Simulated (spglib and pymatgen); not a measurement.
# Sm₂(Ga₃Rh)₃: a form to analyse

```
CELL_PARAMETERS angstrom
      6.49815    -3.77881     0.00000
      6.49815     3.77881     0.00000
      0.00000     0.00000     9.55296
ATOMIC_POSITIONS crystal
  Sm 0.33068 0.99770 0.25000
  Sm 0.66932 0.00230 0.75000
  Sm 0.99770 0.33068 0.75000
  Sm 0.00230 0.66932 0.25000
  Ga 0.87044 0.12956 0.25000
  Ga 0.12956 0.87044 0.75000
  Ga 0.66525 0.00349 0.07671
  Ga 0.33475 0.99651 0.92329
  Ga 0.33475 0.99651 0.57671
  Ga 0.66525 0.00349 0.42329
  Ga 0.00349 0.66525 0.92329
  Ga 0.99651 0.33475 0.07671
  Ga 0.99651 0.33475 0.42329
  Ga 0.00349 0.66525 0.57671
  Ga 0.66457 0.33543 0.56164
  Ga 0.33543 0.66457 0.43836
  Ga 0.33543 0.66457 0.06164
  Ga 0.66457 0.33543 0.93836
  Ga 0.45579 0.33819 0.25000
  Ga 0.54421 0.66181 0.75000
  Ga 0.33819 0.45579 0.75000
  Ga 0.66181 0.54421 0.25000
  Rh 0.67107 0.67107 0.00000
  Rh 0.32893 0.32893 0.00000
  Rh 0.32893 0.32893 0.50000
  Rh 0.67107 0.67107 0.50000
  Rh 0.00000 0.00000 0.00000
  Rh 0.00000 0.00000 0.50000
```

Problem. Give it as an XYZ file.

Solution. 
```xyz
28
Lattice="6.4981 -3.7788 0.0000 6.4981 3.7788 0.0000 0.0000 0.0000 9.5530" Properties=species:S:1:pos:R:3 pbc="T T T"
Sm     8.6320     2.5205     2.3882
Sm     4.3643    -2.5205     7.1647
Sm     8.6320    -2.5205     7.1647
Sm     4.3643     2.5205     2.3882
Ga     6.4981    -2.7996     2.3882
Ga     6.4981     2.7996     7.1647
Ga     4.3456    -2.5007     0.7328
Ga     8.6507     2.5007     8.8202
Ga     8.6507     2.5007     5.5093
Ga     4.3456    -2.5007     4.0437
Ga     4.3456     2.5007     8.8202
Ga     8.6507    -2.5007     0.7328
Ga     8.6507    -2.5007     4.0437
Ga     4.3456     2.5007     5.5093
Ga     6.4981    -1.2438     5.3653
Ga     6.4981     1.2438     4.1876
Ga     6.4981     1.2438     0.5888
Ga     6.4981    -1.2438     8.9641
Ga     5.1594    -0.4444     2.3882
Ga     7.8369     0.4444     7.1647
Ga     5.1594     0.4444     7.1647
Ga     7.8369    -0.4444     2.3882
Rh     8.7214     0.0000     0.0000
Rh     4.2749     0.0000     0.0000
Rh     4.2749     0.0000     4.7765
Rh     8.7214     0.0000     4.7765
Rh     0.0000     0.0000     0.0000
Rh     0.0000     0.0000     4.7765
```

Structure: Materials Project mp-1208948, relaxed with DFT. Analysis: spglib and pymatgen, 0.01 Å.
